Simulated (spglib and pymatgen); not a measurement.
# LuInPt in P-62m

Space group P-62m (No. 189); a = b = 7.5568 Å, c = 3.7677 Å, α = β = 90.00°, γ = 120.00°

| atom | site | symmetry | x | y | z |
|---|---|---|---|---|---|
| Lu | 3g | m2m | 0.4046 | 0.4046 | 0.5000 |
| In | 3f | m2m | 0.0000 | 0.2634 | 0.0000 |
| Pt | 1b | -62m | 0.0000 | 0.0000 | 0.5000 |
| Pt | 2c | -6.. | 0.3333 | 0.6667 | 0.0000 |

In a 2×2×2 supercell of the conventional cell, repeated periodically, the Pt atom at (0.0000, 0.0000, 0.5000) of the first cell is replaced by Sc; no atom relaxes.

### Question
Give the symmetry of the changed crystal and its independent sites.

### Answer
Hexagonal, point group -6m2 (order 12, from 12), Pearson symbol hP72. Sites in one of the equivalent settings:

Space group P-62m (No. 189); a = 15.114 Å, b = 15.114 Å, c = 7.535 Å, α = 90.00°, β = 90.00°, γ = 120.00°

```tsv
atom	site	symmetry	x	y	z
Lu	3f	m2m	0.0000	0.2977	0.0000
Lu	3g	m2m	0.7023	0.7023	0.5000
Lu	3f	m2m	0.2023	0.2023	0.0000
Lu	3g	m2m	0.2023	0.2023	0.5000
Lu	6j	m..	0.2977	0.5000	0.0000
Lu	6k	m..	0.2977	0.5000	0.5000
In	6i	..m	0.8683	0.8683	0.2500
In	6i	..m	0.3683	0.3683	0.2500
In	12l	1	0.1317	0.5000	0.2500
Sc	1a	-62m	0.0000	0.0000	0.0000
Pt	1b	-62m	0.0000	0.0000	0.5000
Pt	3f	m2m	0.0000	0.5000	0.0000
Pt	3g	m2m	0.5000	0.5000	0.5000
Pt	12l	1	0.1667	0.3333	0.2500
Pt	4h	3..	0.3333	0.6667	0.2500
```

Coordinates from mp-569848 of the Materials Project (computed, not measured). Analysis: spglib and pymatgen, 0.01 Å.
